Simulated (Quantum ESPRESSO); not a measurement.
Quantum ESPRESSO run on MgF₂ (P4_2/mnm, 6 atoms in the cell): dielectric-response calculation.

Method of the run: PBE, GBRV 1.5 ultrasoft (PBE) pseudopotentials (plane waves; Quantum ESPRESSO).

```
MgF2
1.0
    4.59690     0.00000     0.00000
    0.00000     4.59690     0.00000
    0.00000     0.00000     3.03475
Mg F
2 4
Direct
  0.00000   0.00000   0.00000
  0.50000   0.50000   0.50000
  0.30300   0.30300   0.00000
  0.80300   0.19700   0.50000
  0.19700   0.80300   0.50000
  0.69700   0.69700   0.00000
```

Reference input (self-consistent single point, DFT, PBE, plane waves, GBRV 1.5 ultrasoft (PBE) pseudopotentials): ecutwfc = 40 Ry; ecutrho = 200 Ry; occupations = smearing; smearing = fermi-dirac; degauss = 0.0036749 Ry; potentials = {Mg: mg_pbe_v1.4.uspp.F.UPF, F: f_pbe_v1.4.uspp.F.UPF}; K_POINTS = automatic 3 3 5 0 0 0; conv_thr = 1e-09 Ry. This run's input differs from it in these lines:

```diff
@@ -14,5 +14,4 @@
    ecutrho = 200,
-   occupations = 'smearing',
-   smearing = 'fermi-dirac',
-   degauss = 0.0036749,
+   occupations = 'fixed',
+   nbnd = 30,
 /
@@ -32,3 +31,3 @@
 K_POINTS {automatic}
-3 3 5  0 0 0
+7 7 10  1 1 1
 CELL_PARAMETERS {angstrom}
```

Step 2 (ph.x):

```fortran
phonons at the zone centre
&INPUTPH
   prefix = 'MgF2',
   outdir = './tmp/',
   tr2_ph = 1.0d-14,
   trans = .false.,
   epsil = .true.,
   zeu = .true.,
/
0.0 0.0 0.0
```

Log, with long lists cut:

Output of step 1:

```
     Self-consistent Calculation

     iteration #  1     ecut=    40.00 Ry     beta= 0.70

     Threshold (ethr) on eigenvalues was too large:
     Diagonalizing with lowered threshold

     total energy              =    -445.86300248 Ry
     estimated scf accuracy    <       0.43978944 Ry

     iteration #  2     ecut=    40.00 Ry     beta= 0.70

     total energy              =    -445.97653967 Ry
     estimated scf accuracy    <       0.27258665 Ry

     iteration #  3     ecut=    40.00 Ry     beta= 0.70

     total energy              =    -446.03266233 Ry
     estimated scf accuracy    <       0.00283985 Ry

   [... 2 blocks of this kind left out ...]

     iteration #  6     ecut=    40.00 Ry     beta= 0.70

     total energy              =    -446.03292489 Ry
     estimated scf accuracy    <       0.00000003 Ry

     iteration #  7     ecut=    40.00 Ry     beta= 0.70
     End of self-consistent calculation

     highest occupied, lowest unoccupied level (ev):     2.3740    9.8603

!    total energy              =    -446.03292490 Ry
     estimated scf accuracy    <          2.3E-10 Ry

     convergence has been achieved in   7 iterations

     Forces acting on atoms (cartesian axes, Ry/au):

     atom    1 type  1   force =     0.00000000    0.00000000   -0.00000000
     atom    2 type  1   force =     0.00000000    0.00000000   -0.00000000
     atom    3 type  2   force =    -0.00155016   -0.00155016    0.00000000
     atom    4 type  2   force =    -0.00155016    0.00155016    0.00000000
     atom    5 type  2   force =     0.00155016   -0.00155016    0.00000000
     atom    6 type  2   force =     0.00155016    0.00155016    0.00000000

     Total force =     0.004385     Total SCF correction =     0.000006

          total   stress  (Ry/bohr**3)                   (kbar)     P=       62.19
   0.00040844   0.00000000   0.00000000           60.08        0.00        0.00
   0.00000000   0.00040844   0.00000000            0.00       60.08        0.00
   0.00000000   0.00000000   0.00045138            0.00        0.00       66.40

   JOB DONE.
```

Output of step 2:

```
     Reading xml data from directory:

     ./tmp/MgF2.save/

     G-vector sticks info
     --------------------
     sticks:   dense  smooth     PW     G-vecs:    dense   smooth      PW
     Sum        1201     965    293                20697    14771    2569

     Reading collected, re-writing distributed wavefunctions in ./tmp/

     Number and degeneracy of irreps per q-point
       N         xq(1)         xq(2)         xq(3)   N irreps
       1   0.000000000   0.000000000   0.000000000      13
        1   1   1   1   2   1   1   1   1   2   2   2   2

     Calculation of q =    0.0000000   0.0000000   0.0000000

     phonons at the zone centre

     bravais-lattice index     =            0
     lattice parameter (alat)  =       8.6869  a.u.
     unit-cell volume          =     432.7625 (a.u.)^3
     number of atoms/cell      =            6
     number of atomic types    =            2
     kinetic-energy cut-off    =      40.0000  Ry
     charge density cut-off    =     200.0000  Ry
     convergence threshold     =      1.0E-14
     beta                      =       0.7000
     number of iterations used =            4
     Exchange-correlation= PBE
   [... lines left out ...]

     Atomic displacements:
     There are   13 irreducible representations

     Representation     1      1 modes -  To be done

     Representation     2      1 modes -  To be done

     Representation     3      1 modes -  To be done

     Representation     4      1 modes -  To be done

     Representation     5      2 modes -  To be done

     Representation     6      1 modes -  To be done

     Representation     7      1 modes -  To be done

     Representation     8      1 modes -  To be done

     Representation     9      1 modes -  To be done

     Representation    10      2 modes -  To be done

     Representation    11      2 modes -  To be done

     Representation    12      2 modes -  To be done

     Representation    13      2 modes -  To be done
     Electric Fields Calculation

      iter #   1   av.it.:   6.3
      thresh= 1.000E-02 alpha_mix =  0.700 |ddv_scf|^2 =  1.456E-08

      iter #   2   av.it.:  12.9
      thresh= 1.207E-05 alpha_mix =  0.700 |ddv_scf|^2 =  1.472E-09

   [... 3 blocks of this kind left out ...]

      iter #   6   av.it.:  13.2
      thresh= 3.196E-08 alpha_mix =  0.700 |ddv_scf|^2 =  1.724E-15

     End of electric fields calculation
          Dielectric constant in cartesian axis

          (       2.001232745       0.000000000       0.000000000 )
          (       0.000000000       2.001232745       0.000000000 )
          (       0.000000000       0.000000000       2.039849061 )

          Effective charges (d Force / dE) in cartesian axis without acoustic sum rule applied (asr)

           atom    1  Mg    Mean Z*:        2.00324
      Ex  (        1.97223        0.04103        0.00000 )
      Ey  (        0.04103        1.97223        0.00000 )
      Ez  (        0.00000        0.00000        2.06525 )
           atom    2  Mg    Mean Z*:        2.00324
      Ex  (        1.97223       -0.04103        0.00000 )
      Ey  (       -0.04103        1.97223        0.00000 )
      Ez  (        0.00000        0.00000        2.06525 )
           atom    3  F     Mean Z*:       -0.99843
      Ex  (       -0.98300       -0.20353        0.00000 )
      Ey  (       -0.20353       -0.98300        0.00000 )
      Ez  (        0.00000        0.00000       -1.02930 )
           atom    4  F     Mean Z*:       -0.99843
      Ex  (       -0.98300        0.20353        0.00000 )
      Ey  (        0.20353       -0.98300        0.00000 )
      Ez  (        0.00000        0.00000       -1.02930 )
   [... lines left out ...]
      E*x (       -0.98508       -0.20353        0.00000 )
      E*y (       -0.20353       -0.98508        0.00000 )
      E*z (        0.00000        0.00000       -1.03152 )
           atom    4  F     Mean Z*:       -1.00056
      E*x (       -0.98508        0.20353        0.00000 )
      E*y (        0.20353       -0.98508        0.00000 )
      E*z (        0.00000        0.00000       -1.03152 )
           atom    5  F     Mean Z*:       -1.00056
      E*x (       -0.98508        0.20353        0.00000 )
      E*y (        0.20353       -0.98508        0.00000 )
      E*z (        0.00000        0.00000       -1.03152 )
           atom    6  F     Mean Z*:       -1.00056
      E*x (       -0.98508       -0.20353        0.00000 )
      E*y (       -0.20353       -0.98508        0.00000 )
      E*z (        0.00000        0.00000       -1.03152 )
   JOB DONE.
```

The run converged in 7 iterations. 

Summary of the result:
```
Property                                                                                                                                 Value
----------------------------------------------------------------------------------------  ----------------------------------------------------
Free energy E − TS                                                                                                               -6068.5871 eV
Top of the valence band (on the code's own zero)                                                                                       2.37 eV
Gap on the k-point mesh                                                                                                                7.49 eV
Pressure                                                                                                                              6.22 GPa
Largest force (vector length)                                                                                                       0.056 eV/Å
ε∞ at this k-point mesh, which may be far from converged in small-gap cells (xx, yy, zz)                                      2.00, 2.00, 2.04
Born charges at this mesh (mean of the diagonal, e)                                       Mg 2.00, Mg 2.00, F -1.00, F -1.00, F -1.00, F -1.00
```

The starting cell has typed, rounded lattice constants, without a prior relaxation at this level. Its lattice was rescaled by up to half a per cent. The shifted mesh does not hold Γ, so a gap read on it misses any band edge there.
